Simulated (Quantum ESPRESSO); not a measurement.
```
CELL_PARAMETERS angstrom
      0.00000     4.55856     4.42316
      4.55856     0.00000     4.42316
      4.55856     4.55856     0.00000
ATOMIC_POSITIONS crystal
  Rb 0.75000 0.75000 0.75000
  Rb 0.25000 0.25000 0.25000
  Na 0.50000 0.50000 0.50000
  Y  0.00000 0.00000 0.00000
  F  0.76043 0.23957 0.23957
  F  0.23957 0.76043 0.76043
  F  0.23957 0.76043 0.23957
  F  0.76043 0.23957 0.76043
  F  0.24456 0.24456 0.75544
  F  0.75544 0.75544 0.24456
```
The cell was made here from a computed Materials Project entry: strained by -2 % along the cube axis and by +1 % across it, atoms relaxed (PBE without dispersion, pw.x of a modified build of Quantum ESPRESSO, symmetry kept). The parent is Rb2NaYF6 in Fm-3m; whether this form has been observed was not checked. Stability against distortions was not tested. The run has no spin polarisation.

A lattice sum over point charges, one formal value an element (Rb +1, Na +1, Y +3, F -1), with no Sternheimer factor, costs far less than a self-consistent run. Taken along the main axis of each site's self-consistent tensor, it gives:

```json
[
 {"site": "Na (atom 3)", "V along that axis, point charges (a.u.)": "-0.007"},
 {"site": "Y (atom 4)", "V along that axis, point charges (a.u.)": "-0.002"},
 {"site": "F1 (atoms 5, 6, 7, 8)", "V along that axis, point charges (a.u.)": "0.073"},
 {"site": "F2 (atoms 9, 10)", "V along that axis, point charges (a.u.)": "0.080"}
]
```

How do the values of the PAW reconstruction of the field gradient on a scalar-relativistic PBE ground state (Quantum ESPRESSO, JTH datasets) compare?


| site | Vzz, PAW (a.u.) | PAW over point charges |
|---|---|---|
| Na | -0.069 | 10 |
| Y | -0.146 | – |
| F1 | 0.091 | 1.2 |
| F2 | 0.065 | 0.8 |
  Cores are frozen. Against all-electron runs on small test molecules, this scheme's |Vzz| missed by −6 to +4 % (−29 % in KF) on F. Na, Y had no test against all-electron runs.
